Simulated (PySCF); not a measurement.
Gas-phase reaction: InCl3.NH3 → InCl3 + H2 + NH

Computed with PySCF and rigid-rotor harmonic-oscillator thermochemistry at 1 bar. † marks an energy on the PBE0/def2-TZVP geometry and frequencies. CCSD(T) freezes the core. Open shells (unrestricted): NH (multiplicity 3); the rest are closed-shell singlets. B3LYP is the form with VWN-RPA correlation. In: scalar-relativistic def2 core potential, no spin-orbit coupling. Adducts (InCl3.NH3) have no counterpoise correction, and HF, PBE, BLYP, B3LYP and PBE0 lack dispersion. InCl3.NH3: computed as isolated molecules; such fragments, hydroxides, amides, oligomers or adducts are transient or little studied in the gas. CCSD(T) isn't extrapolated to the basis-set limit.

```csv
level,"ΔH°(298 K), kJ"
B3LYP/def2-TZVP†,___
CCSD(T)/def2-SVP†,504
HF/def2-TZVP†,344
M06-2X/def2-TZVP†,527
PBE0/def2-SVP†,537
LDA/def2-TZVP†,___
ωB97X-V/def2-TZVP†,___
```

**Question.** Complete the blanks.

**Answer.** 
- B3LYP/def2-TZVP†, ΔH°(298 K), kJ: 489
- LDA/def2-TZVP†, ΔH°(298 K), kJ: 632
- ωB97X-V/def2-TZVP†, ΔH°(298 K), kJ: 526
